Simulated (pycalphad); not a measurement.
Effect of Ta content in Al-Ta

CALPHAD calculation (pycalphad, COST 507 light-alloy database (1999)), 1 atm. The database dates from 1999; later assessments differ in places, in temperatures and in the compounds included. Amounts are mole fractions of atoms.

| alloy | liquidus (K) | first solid | solidus (K) | phases at 700 K |
|---|---|---|---|---|
| Al-10.2Ta (at.%) | 1803 | AL3M_D022 | 934 | fcc 0.59, AL3M_D022 0.41 |
| Al-15.3Ta (at.%) | 1860 | AL3M_D022 | 934 | AL3M_D022 0.61, fcc 0.39 |
| Al-20.4Ta (at.%) | 1892 | AL3M_D022 | 934 | AL3M_D022 0.82, fcc 0.18 |
| Al-30.6Ta (at.%) | 1885 | AL3M_D022 | 1827 | AL3M_D022 0.63, AL3TA2_L 0.37 |
| Al-40.8Ta (at.%) | 1835 | AL3TA2_H | 1820 | AL3TA2_L 0.96, SIGMA 0.04 |

Database names, with the compositions (at.%) that they take in these runs: AL3M_D022: Al 75 Ta 25; AL3TA2_H: Al 60 Ta 40; AL3TA2_L: Al 60 Ta 40; SIGMA: Ta 57-61 Al 39-43.
